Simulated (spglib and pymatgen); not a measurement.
Film: MoIr3, P6₃/mmc (No. 194), a = b = 5.5090 Å, c = 4.3979 Å, α = β = 90.00°, γ = 120.00°.

Substrate: Si, Fd-3m, origin choice 1 (No. 227), a = b = c = 5.4437 Å, α = β = γ = 90.00°; face (111).

### Question
Find a small coincidence cell for low-index faces of MoIr3 on Si (111), and its misfit.

### Answer
Several could match; the one computed here: lattice matching after Zur and McGill, cells up to 250 Å², about 3 % in length and 1 % in angle, strain as put on the film; geometry alone, chemistry at the interface ignored.

```
film face  film meshes  substrate meshes  area (Å²)  side 1 (Å)  side 2 (Å)  angle (°)  strain 1 (%)  strain 2 (%)
---------  -----------  ----------------  ---------  ----------  ----------  ---------  ------------  ------------
(001)                9                19      243.8       16.78       16.78       60.0          +1.5          +1.5
(100)                5                 9      115.5       10.18       11.55       79.1          -1.9          -2.7
(110)             none                 –          –           –           –          –             –             –
(101)             none                 –          –           –           –          –             –             –
```

Si: Coordinates from mp-149 of the Materials Project (computed, not measured).

Coordinates from mp-11482 of the Materials Project (computed, not measured). Analysis: spglib and pymatgen, 0.01 Å.
